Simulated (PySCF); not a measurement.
Gas-phase reaction: 2 InCl3 + H2 ⇌ 2 InH + 6 Cl

Energies from PySCF (xtb for GFN2), thermal terms from the rigid-rotor harmonic-oscillator model, ideal gas at 1 bar. † marks an energy on the PBE0/def2-TZVP geometry and frequencies; other levels use their own. MP2 and CCSD(T) freeze the core. Open shells (unrestricted): Cl (multiplicity 2, electronic degeneracy 6); the rest are closed-shell singlets. GFN2 has no spin-polarisation term. Spin-orbit splitting is ignored; it lowers the true energy and changes the entropy of Cl. In: scalar-relativistic def2 core potential, no spin-orbit coupling. InH: computed as isolated molecules; such fragments, hydroxides, amides, oligomers or adducts are transient or little studied in the gas. MP2 isn't extrapolated to the basis-set limit; its ΔH°(298 K) is 1843.1 kJ in def2-SVP and 1939.7 kJ in def2-TZVPP. CCSD(T) isn't extrapolated to the basis-set limit; its ΔH°(298 K) is 1726.9 kJ in def2-SVP and 1824.7 kJ in def2-TZVPP. The harmonic model lacks anharmonicity and excited electronic states, which grow with temperature; levels with a mode under 35 cm⁻¹ are left out. Soft modes under 120 cm⁻¹ make the harmonic entropy rough for InCl3.

ΔH° and ΔS° at 298 K: BLYP/def2-TZVP† 1733 kJ, 612 J/K; CCSD(T)/def2-TZVPP† 1825 kJ, 612 J/K; GFN2-xTB 1773 kJ, 596 J/K; MP2/def2-SVP† 1843 kJ, 612 J/K; MP2/def2-TZVPP† 1940 kJ, 612 J/K; PBE/def2-TZVP† 1889 kJ, 612 J/K.

With the heat capacities included, give log10 K (1 bar) at 500, 800, 1200, 1800, 2500 K from BLYP/def2-TZVP†, CCSD(T)/def2-TZVPP†, GFN2-xTB, MP2/def2-SVP†, MP2/def2-TZVPP†, PBE/def2-TZVP†.


```json
[
 {"T (K)": "500", "BLYP/def2-TZVP†": "-149.1", "CCSD(T)/def2-TZVPP†": "-158.6", "GFN2-xTB": "-154.0", "MP2/def2-SVP†": "-160.6", "MP2/def2-TZVPP†": "-170.7", "PBE/def2-TZVP†": "-165.4"},
 {"T (K)": "800", "BLYP/def2-TZVP†": "-81.2", "CCSD(T)/def2-TZVPP†": "-87.2", "GFN2-xTB": "-84.6", "MP2/def2-SVP†": "-88.4", "MP2/def2-TZVPP†": "-94.7", "PBE/def2-TZVP†": "-91.4"},
 {"T (K)": "1200", "BLYP/def2-TZVP†": "-43.5", "CCSD(T)/def2-TZVPP†": "-47.5", "GFN2-xTB": "-46.1", "MP2/def2-SVP†": "-48.3", "MP2/def2-TZVPP†": "-52.5", "PBE/def2-TZVP†": "-50.3"},
 {"T (K)": "1800", "BLYP/def2-TZVP†": "-18.4", "CCSD(T)/def2-TZVPP†": "-21.0", "GFN2-xTB": "-20.3", "MP2/def2-SVP†": "-21.6", "MP2/def2-TZVPP†": "-24.4", "PBE/def2-TZVP†": "-22.9"},
 {"T (K)": "2500", "BLYP/def2-TZVP†": "-4.3", "CCSD(T)/def2-TZVPP†": "-6.2", "GFN2-xTB": "-5.9", "MP2/def2-SVP†": "-6.6", "MP2/def2-TZVPP†": "-8.6", "PBE/def2-TZVP†": "-7.6"}
]
```
